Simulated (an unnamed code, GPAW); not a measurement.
# STM contrast on Sc/Cu(110), part 2 of 3

Aim: Tersoff-Hamann images of Sc/Cu(110) at several biases.

GPAW 26.7.0 and the unnamed code; GPAW, PAW setups; slab in vacuum (the session's first sound run).

So far, dipole along the normal (e·Å): step 2 (relaxing the atoms) 0.0332; step 3 (bands at fixed density, height 3 Å, STM [-1.0, 1.0] V) 0.0334.

### 4. A second plane-wave code

A second program with its own datasets checks the number independently.

This step: unnamed-code plane waves; slab in vacuum with a dipole correction (unnamed code).

File input.yaml:

```yaml
crystal:
  lattice:
    - [3.61, 0.0, 0.0]
    - [0.0, 2.5526554801, 0.0]
    - [0.0, 0.0, 23.71245806]
  atoms:
    - { symbol: Cu, position: [0.0, 0.0, 0.337375399] }
    - { symbol: Cu, position: [0.5, 0.5000008853, 0.3912006919] }
    - { symbol: Cu, position: [0.0, 0.0, 0.4450259848] }
    - { symbol: Cu, position: [0.5, 0.5000008853, 0.5016478973] }
    - { symbol: Cu, position: [0.0, 0.0, 0.5532430073] }
    - { symbol: Sc, position: [0.5, 0.0, 0.633744182] }
kpoints:
  mp_grid: { grid: [9, 12, 1] }
hamiltonian:
  xc: pbe
scf:
  occupations: { method: fermi_dirac, width: 0.1 }
efield:
  axis: 3
  dipole_correction: true
  ramp_width: 0.05
output:
  forces: true
  band_densities: [{ e_range: [-1.0, 0] }, { e_range: [0, 1.0] }]
  write_potential: true
  write_density: true
  volumetric_format: npy
```

The run is started by

```console
dft run input.yaml --threads 4 --pin off --max-ram 8192MiB --backend cpu --events-out ev --progress --plain --runs-dir out
```

Numbers of over 12 decimals in the logs are rounded to 6 here.

The program printed:

```text
Warning: the atoms were moved onto the symmetric positions of the space group found under crystal.symmetry.tolerance 1.0e-5 (fractional; no operation is sought that the atoms, as they stand in a round, miss by more than twice it, and no atom is moved by as much as it), and the run uses the moved positions. Before a round's move an operation carried an atom to 3.01e-6 Å from where it should land, the largest such dist [...]
Engine: dft, x86_64-unknown-linux-gnu
Pseudopotentials: kind: paw
Pseudopotential: Cu, paw, valence charge 19, recommended cutoff 420 eV (normal), Cu.paw
Pseudopotential: Sc, paw, valence charge 11, recommended cutoff 420 eV (normal), Sc.paw
Functional definition: PBE
  parameter kappa = 0.804
  parameter beta = 0.066725
  exchange = pbe_x(kappa = kappa, mu = beta*pi^2/3)
  correlation = pbe_c(beta = beta)
Crystal: 6 atoms, lattice volume = 218.512 Å³
Basis set: ecut = 420 eV, 4315 PW (Γ), exchange–correlation on 50×36×320 points (8 copies of the dense FFT grid, shifted against one another)
Bands: 64, of which v1, the nominal top of the filled ones, is band 53 counted from 1 (52 counted from 0)
Symmetry: 4 space group operations
Space group: Pmm2 (ITA 25), of the structure as read, at distance tolerance 6.0e-5 Å
k-points: 35 of 108
Non-local potential: Cu, projectors of the file, l = 0: 3, l = 1: 2, l = 2: 3, l = 3: 1
Non-local potential: Sc, projectors of the file, l = 0: 3, l = 1: 2, l = 2: 3, l = 3: 1
PAW form: soft (Blöchl's): semilocal exchange-correlation on the pseudo side does not see the compensation charge
PAW one-centre angular grid: Cu, 590 points (default); XC on 64 Gauss nodes
PAW one-centre angular grid: Sc, 590 points (default); XC on 64 Gauss nodes
Initial density: superposition of atomic densities (neutral atoms: chi_scale 0, normalization atom), corrected by the library's trained network
Initial wavefunctions: pseudopotential atomic-orbital guess
Functional: x = pbe(κ = 0.804, μ = 0.219515), c = pbe(β = 0.066725)
SCF iter   1: F=—  HF=-35259.461870 eV  |F-HF|=—  |Δ(HF+E_count)|=         —  Δρ=8.26e-3  dr2=2.42e0  ethr=1.77e-3  p=0.040 e·Å  D=3.32e-2 V/Å  ΔV_dip=-0.79 eV  dr2_dipole=8.50e-1  V_vac-E_F(+/−)=3.14/3.92 eV  ⟨swp⟩=7.5  Hψ=9040  notcnv=0  defer=13
efield: sawtooth ramp at fractional position 0.9606 (placed from the atoms, in the widest stretch of the axis that holds none; the zero of the levels goes with the place), width 0.0500; the density the first Hamiltonian is built on has a dipole p = 0.040 e·Å; the dipole correction subtracts the counter field D = 3.32e-2 V/Å, which shifts the + side's vacuum level by -0.79 eV against the − side's; the planar-averaged density in the ramp window peaks in size at 7.2e-6 e/Å³
preconditioner: auto → LDOS  [metal: Δε(μ)=0.020 eV  Ē_g=8.390 eV  σ=0.100 eV  W_gap=0.05  n_scr=44 (ndim 8)  ℏωp=20.1 eV  f_vac=0.578  D(μ)=4.64/eV (n_scr^D=28)  β→1.0]
SCF iter   2: F=—  HF=-35259.399287 eV  |F-HF|=—  |Δ(HF+E_count)|=   6.26e-2  Δρ=6.89e-3  dr2=8.76e-2  ethr=1.77e-3  p=0.043 e·Å  D=3.56e-2 V/Å  ΔV_dip=-0.84 eV  dr2_dipole=1.91e-4  V_vac-E_F(+/−)=3.49/4.33 eV  ⟨swp⟩=2.1  Hψ=2864  notcnv=0  defer=54
SCF iter   3: F=—  HF=-35259.400580 eV  |F-HF|=—  |Δ(HF+E_count)|=   1.29e-3  Δρ=5.83e-3  dr2=4.46e-2  ethr=8.26e-5  p=0.043 e·Å  D=3.55e-2 V/Å  ΔV_dip=-0.84 eV  dr2_dipole=8.22e-5  V_vac-E_F(+/−)=3.52/4.36 eV  ⟨swp⟩=2.0  Hψ=4202  notcnv=0  defer=54
SCF iter   4: F=—  HF=-35259.392626 eV  |F-HF|=—  |Δ(HF+E_count)|=   7.95e-3  Δρ=1.65e-3  dr2=6.54e-3  ethr=4.21e-5  p=0.040 e·Å  D=3.35e-2 V/Å  ΔV_dip=-0.79 eV  dr2_dipole=5.50e-4  V_vac-E_F(+/−)=3.55/4.35 eV  ⟨swp⟩=2.0  Hψ=3674  notcnv=0  defer=54
SCF iter   5: F=—  HF=-35259.392059 eV  |F-HF|=—  |Δ(HF+E_count)|=   5.68e-4  Δρ=5.33e-4  dr2=1.13e-3  ethr=6.17e-6  p=0.039 e·Å  D=3.24e-2 V/Å  ΔV_dip=-0.77 eV  dr2_dipole=6.33e-5  V_vac-E_F(+/−)=3.59/4.35 eV  ⟨swp⟩=2.1  Hψ=3118  notcnv=0  defer=53
SCF iter   6: F=—  HF=-35259.392097 eV  |F-HF|=—  |Δ(HF+E_count)|=   3.88e-5  Δρ=4.46e-4  dr2=4.52e-4  ethr=1.06e-6  p=0.037 e·Å  D=3.10e-2 V/Å  ΔV_dip=-0.74 eV  dr2_dipole=3.00e-5  V_vac-E_F(+/−)=3.62/4.36 eV  ⟨swp⟩=2.0  Hψ=3175  notcnv=0  defer=52
SCF iter   7: F=—  HF=-35259.392129 eV  |F-HF|=—  |Δ(HF+E_count)|=   3.21e-5  Δρ=2.26e-4  dr2=1.45e-4  ethr=4.27e-7  p=0.036 e·Å  D=2.97e-2 V/Å  ΔV_dip=-0.70 eV  dr2_dipole=1.19e-7  V_vac-E_F(+/−)=3.66/4.36 eV  ⟨swp⟩=2.0  Hψ=3278  notcnv=0  defer=52
SCF iter   8: F=—  HF=-35259.392121 eV  |F-HF|=—  |Δ(HF+E_count)|=   8.01e-6  Δρ=1.55e-4  dr2=5.97e-5  ethr=1.37e-7  p=0.035 e·Å  D=2.89e-2 V/Å  ΔV_dip=-0.69 eV  dr2_dipole=1.39e-7  V_vac-E_F(+/−)=3.68/4.37 eV  ⟨swp⟩=2.0  Hψ=3213  notcnv=0  defer=50
SCF iter   9: F=—  HF=-35259.392060 eV  |F-HF|=—  |Δ(HF+E_count)|=   6.14e-5  Δρ=4.14e-5  dr2=1.13e-5  ethr=5.63e-8  p=0.034 e·Å  D=2.84e-2 V/Å  ΔV_dip=-0.67 eV  dr2_dipole=5.25e-7  V_vac-E_F(+/−)=3.69/4.37 eV  ⟨swp⟩=2.0  Hψ=3190  notcnv=0  defer=49
SCF iter  10: F=—  HF=-35259.392070 eV  |F-HF|=—  |Δ(HF+E_count)|=   9.90e-6  Δρ=4.41e-5  dr2=4.38e-6  ethr=1.07e-8  p=0.034 e·Å  D=2.81e-2 V/Å  ΔV_dip=-0.67 eV  dr2_dipole=3.66e-7  V_vac-E_F(+/−)=3.70/4.37 eV  ⟨swp⟩=2.1  Hψ=3109  notcnv=0  defer=49
SCF iter  11: F=—  HF=-35259.392071 eV  |F-HF|=—  |Δ(HF+E_count)|=   9.91e-7  Δρ=1.08e-5  dr2=5.90e-7  ethr=4.13e-9  p=0.034 e·Å  D=2.81e-2 V/Å  ΔV_dip=-0.67 eV  dr2_dipole=1.49e-7  V_vac-E_F(+/−)=3.70/4.37 eV  ⟨swp⟩=2.0  Hψ=3045  notcnv=0  defer=49
SCF iter  12: F=—  HF=-35259.392071 eV  |F-HF|=—  |Δ(HF+E_count)|=   2.99e-7  Δρ=7.56e-6  dr2=1.69e-7  ethr=5.57e-10  p=0.034 e·Å  D=2.80e-2 V/Å  ΔV_dip=-0.66 eV  dr2_dipole=2.82e-8  V_vac-E_F(+/−)=3.70/4.37 eV  ⟨swp⟩=2.0  Hψ=3091  notcnv=0  defer=49
SCF iter  13: F=-35259.392072 eV  HF=-35259.392072 eV  |F-HF|=5.83e-8  |Δ(HF+E_count)|=   6.10e-7  Δρ=2.06e-6  dr2=7.20e-9  ethr=9.43e-11  p=0.034 e·Å  D=2.80e-2 V/Å  ΔV_dip=-0.66 eV  dr2_dipole=2.94e-13  V_vac-E_F(+/−)=3.70/4.37 eV  ⟨swp⟩=18.1  Hψ=17024  notcnv=0
SCF 1 converged in 13 iterations: F = -35259.392072 eV  dr2 = 7.20e-9
  greatest PAW one-centre occupation: 1.000 electrons in one spin orbital (limit 2), on the Cu atom at site 0 (counted from 0), in its partial waves of l = 0
WARN: The output density's exchange-correlation potential varies sharply where the density is thin. Do not read a vacuum level from v_tot or v_xc, or from such a field of the output density. On a cell that repeats whose density bears no net charge and no dipole along the vacuum's axis use v_es (v_loc + v_h of the components); under efield.dipole_correction with no amplitude use v_es + v_field, which holds any externa [...]
SCF converged after 13 iterations
Free energy (F): -35259.392072 eV
Harris-Foulkes:  -35259.392072 eV  (|F-HF|=5.83e-8)
Internal energy: -35259.249625 eV  (E = F + TS)
E sigma→0 (E₀):  -35259.320848 eV
Entropy (-TS):   -0.142447 eV (-23.741 meV/atom)
Fermi energy:    3.155770 eV
Dipole field:    D = 0.028027 V/Å  (p = 0.033844 e·Å, saw-weighted, corrected)
Work function:   Φ+ = 3.7014 eV   Φ− = 4.3660 eV
Levels:          The Fermi level and band energies are counted from a zero that moves with the ramp; work functions are not
--- Per-component energies (eV) ---
  E_band       = -3317.927858
  E_kinetic    = 1760.657295
  E_local      = -223031.856663  (includes V_loc(G=0)·N_el)
  E_nonlocal   = 2039.533351
  E_hartree    = 109500.412696
  E_xc         = -548.979415
  E_vxc        = -702.695479  (∫ρ·V_xc dr)
  E_paw        = -9275.670637  (= ΣΔE_a)
  E_vpaw       = -2385.812518  (= ΣTr[D̂ρ^β])
  E_aug_tail   = 0.001399  (compensation charges beyond the density's cutoff)
  E_efield     = 0.000474  (sawtooth field / dipole correction)
  E_vefield    = 1.434305  (∫n·V_field dr)
  E_ewald      = 84296.651874
  E_smearing   = -0.142447  (= −TS)
  E_closure    = -0.000000  (closes the sum)
  Σ components = -35259.392072   (vs F -35259.392072, Δ=0.00e0)
--- Forces (eV/Å), atoms counted from 1 ---
  atom   1  Cu     0.00000000     0.00000000     0.31142549
  atom   2  Cu    -0.00000000     0.00000000    -0.27049021
  atom   3  Cu     0.00000000     0.00000000     0.02675966
  atom   4  Cu     0.00000000     0.00000000     0.01475720
  atom   5  Cu    -0.00000000     0.00000000    -0.05068395
  atom   6  Sc    -0.00000000     0.00000000    -0.03172461
  max |Σ_I F_I| component: 4.36e-5 eV/Å
--- Band table (eV; the first three rows and the last of 35) ---
  k-point 0: bands = [... 49 lower, 1.4558, 1.5790, 1.7549, 2.0067, 2.7042, 3.3533, 4.1978, 4.5069, ... 7 higher]
  k-point 1: bands = [... 49 lower, 1.5514, 1.5677, 1.6787, 2.1483, 2.9058, 3.4630, 4.3042, 4.6617, ... 7 higher]
  k-point 2: bands = [... 49 lower, 1.5456, 1.5616, 1.6901, 2.4705, 3.5178, 3.7944, 4.5921, 4.9869, ... 7 higher]
  k-point 34: bands = [... 49 lower, 2.0652, 3.1154, 3.2187, 3.6142, 4.6625, 5.2483, 5.7671, 6.4655, ... 7 higher]
--- Band densities, each state counted as filled ---
  window                                       electrons  max residual (eV)  cut levels
  e_range: [-1, 0]                              3.351852             4.4e-9           0
  e_range: [0, 1]                               3.444444             2.6e-5           0
```

Elapsed: 16 s, on 4 threads of Intel Xeon Platinum 8259CL at 2.50GHz (Skylake/Cascade Lake), shared host; peak memory 0.86 GiB.

The column dr2 measures how far the density is from self-consistency, as an energy; F and HF (Harris–Foulkes) agree once it is small.

Numbers from this step:

```yaml
free_energy: -35259.3921 eV
smearing_term_ts: 0.1424 eV
symmetry_operations: 4
upper_work_function: 3.701 eV
lower_work_function: 4.366 eV
dipole_along_the_normal: 0.03384 e·Å
dipole_field: 0.02803 V/Å
vacuum_level_above: 6.857 eV
vacuum_level_below: 7.522 eV
corrugation_e_range_minus_1_0_3: 0.09636 Å
decay_e_range_minus_1_0: 1.059 Å⁻¹
apparent_barrier_e_range_minus_1_0: 4.276 eV, hbar² kappa² / 2m (holds the in-plane momentum too)
corrugation_e_range_0_1_3: 0.02641 Å
decay_e_range_0_1: 0.9070 Å⁻¹
apparent_barrier_e_range_0_1: 3.134 eV, hbar² kappa² / 2m (holds the in-plane momentum too)
```

The electrostatic potential energy of an electron (with the applied field's), less the Fermi level, planar mean oscillates, so the rows of the table below give means over windows of 1 Å about each position, cut where the curve ends. Its maxima inside the range that stand out by 2 % of the span (Å: eV): 8.6: -7.20, 9.9: -7.42, 11.3: -6.32, 12.4: -8.42, 13.9: -1.93. Its minima: 8.0: -9.46, 9.3: -10.1, 10.5: -10.0, 11.9: -10.1, 13.0: -10.0, 15.0: -13.2.

Table of electrostatic potential energy of an electron (with the applied field's), less the Fermi level, planar mean by z; means over each step:

```
z (Å)  electrostatic potential energy of an electron (with the applied field's), less the Fermi level, planar mean (eV)
    0                                                                                                              4.33
    1                                                                                                              4.37
    2                                                                                                              4.37
    3                                                                                                              4.37
    4                                                                                                              4.36
    5                                                                                                              4.35
    6                                                                                                              4.15
    7                                                                                                              1.38
    8                                                                                                             -8.08
    9                                                                                                             -8.78
   10                                                                                                             -8.53
   11                                                                                                             -8.00
   12                                                                                                             -9.31
   13                                                                                                             -9.08
   14                                                                                                             -3.85
   15                                                                                                             -11.0
   16                                                                                                             -1.93
   17                                                                                                              2.83
   18                                                                                                              3.59
   19                                                                                                              3.69
   20                                                                                                              3.70
   21                                                                                                              3.70
   22                                                                                                              3.70
   23                                                                                                              3.85
```

The valence density, planar mean oscillates, so the rows of the table below give means over windows of 1 Å about each position, cut where the curve ends. Its maxima inside the range that stand out by 2 % of the span (Å: e/Å³): 8.0: 2.93, 9.3: 2.88, 10.5: 2.94, 11.9: 2.93, 13.2: 2.83, 15.0: 1.05. Its minima: 8.6: 0.607, 9.9: 0.594, 11.3: 0.524, 12.4: 0.697, 14.1: 0.207.

Table of valence density, planar mean by z; means over each step:

z (Å), valence density, planar mean (e/Å³) and a bar:
```
        4       0.00 
        5       0.00 
        6       0.01 
        7       0.14 ##
        8       1.81 #############################
        9       1.70 ############################
       10       1.34 ######################
       11       1.39 #######################
       12       1.85 ##############################
       13       1.83 ##############################
       14       0.39 ######
       15       0.85 ##############
       16       0.17 ###
       17       0.02 
       18       0.00 
       19       0.00 
       20       0.00
```

E_range_-1_0. The planar mean of the window's density by height over the top atom:

```
height over the top atom (Å)  planar mean of the window's density (e/Å³)
                        1.50                                      0.0201
                        1.70                                      0.0151
                        1.90                                      0.0111
                        2.10                                     0.00791
                        2.30                                     0.00554
                        2.50                                     0.00382
                        2.70                                     0.00260
                        2.90                                     0.00175
                        3.10                                     0.00117
                        3.30                                      7.8e-4
                        3.50                                      5.2e-4
                        3.70                                      3.4e-4
                        3.90                                      2.2e-4
                        4.10                                      1.5e-4
                        4.30                                      9.5e-5
                        4.50                                      6.2e-5
                        4.70                                      4.0e-5
                        4.90                                      2.6e-5
                        5.10                                      1.7e-5
                        5.30                                      1.1e-5
                        5.50                                      6.8e-6
                        5.70                                      4.4e-6
                        5.90                                      2.8e-6
                        6.10                                      1.8e-6
                        6.30                                      1.1e-6
                        6.50                                      7.2e-7
                        6.70                                      4.6e-7
                        6.90                                      2.9e-7
                        7.10                                      1.8e-7
                        7.30                                      1.1e-7
```

Density over a1 and a2. Constant height 3 Å over the top atom, window e_range_-1_0.

Ten even steps from '0' (1.30 × 1e-3 e/Å³) to '9' (1.58 × 1e-3 e/Å³):
```
2222111100000000001111222
2222222111111111111222222
3333333222222222222333333
4444444444444444444444444
5555555555555555555555555
5556666677777777776666655
6666777788888888887777666
7777778889999999988877777
7777788899999999998887777
7777778889999999988877777
6666777788888888887777666
5556666677777777776666655
5555555555555555555555555
4444444444444444444444444
3333333222222222222333333
2222222111111111111222222
2222111100000000001111222
2211111000000000000111112
```
Columns: a1 from 0 to 0.96; rows upwards: a2 from 0 to 0.944.

Tip height over the top atom over a1 and a2. Constant current at the density 1.433e-03 e/Å^3, window e_range_-1_0.

Ten even steps from '0' (2.948 Å) to '9' (3.045 Å):
```
2222211110000000011112222
3222222221111111122222222
3333333333322223333333333
4444444444444444444444444
5555555666666666666555555
6666667777777777777766666
7777778888888888888877777
7777888899999999998888777
7777888999999999999888777
7777888899999999998888777
7777778888888888888877777
6666667777777777777766666
5555555666666666666555555
4444444444444444444444444
3333333333322223333333333
3222222221111111122222222
2222211110000000011112222
2222111100000000001111222
```
Columns: a1 from 0 to 0.96; rows upwards: a2 from 0 to 0.944.

E_range_0_1. Planar mean of the window's density against height over the top atom:

```
height over the top atom (Å)  planar mean of the window's density (e/Å³)
                        1.50                                      0.0311
                        1.70                                      0.0248
                        2.10                                      0.0146
                        2.30                                      0.0108
                        2.70                                     0.00572
                        2.90                                     0.00409
                        3.10                                     0.00291
                        3.50                                     0.00145
                        3.70                                     0.00101
                        3.90                                      7.1e-4
                        4.30                                      3.4e-4
                        4.50                                      2.4e-4
                        4.90                                      1.1e-4
                        5.10                                      7.6e-5
                        5.30                                      5.2e-5
                        5.70                                      2.4e-5
                        5.90                                      1.6e-5
                        6.10                                      1.1e-5
                        6.50                                      5.0e-6
                        6.70                                      3.4e-6
                        7.10                                      1.5e-6
                        7.30                                      1.0e-6
```

(Continued in part 3 of 3.)

[Logs are printed without paths, hosts, clocks, repeated set-up lines and the standing remarks that a program may print on its own settings, such as how far it seeks lower states.]

[Hosts, paths, dates, database ids (printed as entryN), source tags and the programs' standing remarks are cut or masked in the printed files.]
